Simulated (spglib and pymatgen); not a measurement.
Space group I4 (No. 79); a = 8.485 Å, b = 8.485 Å, c = 4.605 Å, α = 90.00°, β = 90.00°, γ = 90.00°

| atom | site | symmetry | x | y | z |
|---|---|---|---|---|---|
| Rb | 2a | 4.. | 0.0000 | 0.0000 | 0.7010 |
| Si | 8c | 1 | 0.3871 | 0.1145 | 0.4999 |
| Pt | 8c | 1 | 0.1754 | 0.3286 | 0.4999 |

**Question.** Can this crystal be polar, piezoelectric or chiral, and how many independent tensor components has it?

**Answer.** 
```
Property                                                                                          Value
------------------------  -----------------------------------------------------------------------------
Point group                                                                                           4
Centre of inversion                                                                                  no
Chiral (Sohncke) group                                                                              yes
Spontaneous polarisation                                                          allowed, components z
Dielectric tensor                                                 2 independent; non-zero ε11, ε22, ε33
Piezoelectric tensor                          4 independent; non-zero d14, d15, d24, d25, d31, d32, d33
Elastic tensor            7 independent; non-zero C11, C12, C13, C16, C22, C23, C26, C33, C44, C55, C66
```

(Cartesian frame: a along x, b in the xy plane; Voigt indices.)

Coordinates from mp-1219656 of the Materials Project (computed, not measured). (spglib and pymatgen; tolerance 0.01 Å.)
